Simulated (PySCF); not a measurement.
Gas-phase reaction: 4 TiCl3OH = Ti(OH)4 + 3 TiCl4

Computed with PySCF and rigid-rotor harmonic-oscillator thermochemistry at 1 bar. † marks an energy on the PBE0/def2-TZVP geometry and frequencies; other levels use their own. MP2 and CCSD(T) freeze the core. All species are closed-shell singlets. B3LYP is the form with VWN-RPA correlation. TiCl3OH, Ti(OH)4: computed as isolated molecules; such fragments, hydroxides, amides, oligomers or adducts are transient or little studied in the gas. MP2 isn't extrapolated to the basis-set limit; its ΔH°(298 K) is 48.6 kJ in def2-SVP and 24.9 kJ in def2-TZVPP. CCSD(T) isn't extrapolated to the basis-set limit. The harmonic model lacks anharmonicity and excited electronic states, which grow with temperature; levels with a mode under 35 cm⁻¹ are left out. Soft modes under 120 cm⁻¹ make the harmonic entropy rough for TiCl3OH, TiCl4. Warning, large T1 diagnostic: Ti(OH)4, TiCl4, TiCl3OH (CCSD(T)/def2-SVP†).

```csv
level,"ΔE electronic, kJ","ΔH°(298 K), kJ","ΔS°(298 K), J/K","ΔG°(2500 K), kJ"
B3LYP/def2-TZVP†,39,42,-116,341
BLYP/def2-TZVP†,32,34,-116,334
CCSD(T)/def2-SVP†,53,56,-116,355
HF/def2-TZVP†,65,68,-116,367
MP2/def2-TZVPP†,22,25,-116,324
PBE0/def2-SVP†,55,57,-116,357
PBE0/def2-TZVP,41,43,-116,343
r2SCAN/def2-TZVP†,38,40,-116,339
ωB97X-V/def2-TZVP†,50,52,-116,352
```
ΔH° is lowest at MP2/def2-TZVPP† and highest at HF/def2-TZVP†. No reference value is set beside these.
